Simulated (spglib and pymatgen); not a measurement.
**K(Ti₃Se₄)₂: one structure**

An unreduced description of a crystal follows.

```
K(Ti3Se4)2
1.0
    3.66839     0.00000     0.00000
    3.66399     9.85335     0.00000
   -3.67305     4.97926     8.58249
K Se Ti
1 8 6
Direct
  0.83072   0.03600   0.73171
  0.32428   0.98924   0.43076
  0.22719   0.73530   0.07979
  0.43425   0.33670   0.38363
  0.18180   0.38417   0.68376
  0.47964   0.68783   0.77966
  0.08092   0.70290   0.39804
  0.33716   0.08276   0.03266
  0.58052   0.36910   0.06538
  0.72728   0.52723   0.36838
  0.84658   0.39716   0.85990
  0.81486   0.67484   0.60352
  0.46067   0.16400   0.24077
  0.93416   0.54477   0.09504
  0.20077   0.90800   0.22265
```

Q: What is the symmetry of this crystal? Give space group, standard cell and sites.

A: Triclinic, point group -1, Pearson symbol aP15; the primitive cell holds 15 atoms. Sites, in one of the equivalent choices of origin:

Space group P-1 (No. 2); a = 3.668 Å, b = 9.853 Å, c = 9.870 Å, α = 119.59°, β = 90.00°, γ = 90.03°

| atom | site | symmetry | x | y | z |
|---|---|---|---|---|---|
| K | 1d | -1 | 0.5000 | 0.0000 | 0.0000 |
| Ti | 2i | 1 | 0.2511 | 0.3629 | 0.4909 |
| Ti | 2i | 1 | 0.2511 | 0.1279 | 0.6367 |
| Ti | 2i | 1 | 0.7488 | 0.4894 | 0.1282 |
| Se | 2i | 1 | 0.2492 | 0.6668 | 0.3337 |
| Se | 2i | 1 | 0.2477 | 0.0474 | 0.3481 |
| Se | 2i | 1 | 0.2472 | 0.3002 | 0.9521 |
| Se | 2i | 1 | 0.7522 | 0.3477 | 0.3009 |

Structure: Materials Project mp-1223931, relaxed with DFT. Analysis: spglib and pymatgen, 0.01 Å.
